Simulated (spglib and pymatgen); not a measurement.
# CoPSe structure problem

An unreduced description of a crystal follows.

```cif
data_Co8P8Se8
_chemical_formula_sum 'Co8 P8 Se8'
_space_group_name_H-M_alt 'P 1'
_space_group_IT_number 1
_cell_length_a 5.60032
_cell_length_b 12.55127
_cell_length_c 12.58839
_cell_angle_alpha 37.008
_cell_angle_beta 90.000
_cell_angle_gamma 116.500
loop_
_space_group_symop_operation_xyz
  'x, y, z'
loop_
_atom_site_label
_atom_site_type_symbol
_atom_site_fract_x
_atom_site_fract_y
_atom_site_fract_z
_atom_site_occupancy
Co1 Co 0.72399 0.09214 0.91616 1
Co2 Co 0.34991 0.69064 0.55770 1
Co3 Co 0.08245 0.45060 0.05770 1
Co4 Co 0.10987 0.95060 0.55770 1
Co5 Co 0.96403 0.83218 0.91616 1
Co6 Co 0.75141 0.59214 0.41616 1
Co7 Co 0.32249 0.19064 0.05770 1
Co8 Co 0.99145 0.33218 0.41616 1
P1 P 0.40894 0.63498 0.05765 1
P2 P 0.05038 0.27642 0.91621 1
P3 P 0.15214 0.13498 0.55765 1
P4 P 0.02352 0.50636 0.55765 1
P5 P 0.92176 0.64780 0.91621 1
P6 P 0.79358 0.77642 0.41621 1
P7 P 0.66496 0.14780 0.41621 1
P8 P 0.28032 0.00636 0.05765 1
Se1 Se 0.40921 0.64497 0.30649 1
Se2 Se 0.52557 0.99869 0.80649 1
Se3 Se 0.54833 0.78409 0.66737 1
Se4 Se 0.90205 0.63781 0.66737 1
Se5 Se 0.17185 0.14497 0.80649 1
Se6 Se 0.66469 0.13781 0.16737 1
Se7 Se 0.31097 0.28409 0.16737 1
Se8 Se 0.76293 0.49869 0.30649 1
```

**Question.** What is the symmetry of this crystal? Give space group, standard cell and sites.

**Answer.** Orthorhombic, point group mmm, Pearson symbol oP24; the primitive cell holds 24 atoms. Sites, in one of the equivalent choices of origin:

Space group Pbca (No. 61); a = 5.600 Å, b = 5.683 Å, c = 11.233 Å, α = 90.00°, β = 90.00°, γ = 90.00°

```tsv
atom	site	symmetry	x	y	z
Co	8c	1	0.0137	0.1792	0.3800
P	8c	1	0.3716	0.3207	0.4357
Se	8c	1	0.1187	0.0696	0.1769
```

The structure is the DFT-relaxed one (GGA, GGA+U or r2SCAN) of Materials Project entry mp-10368. Analysis: spglib and pymatgen, 0.01 Å.
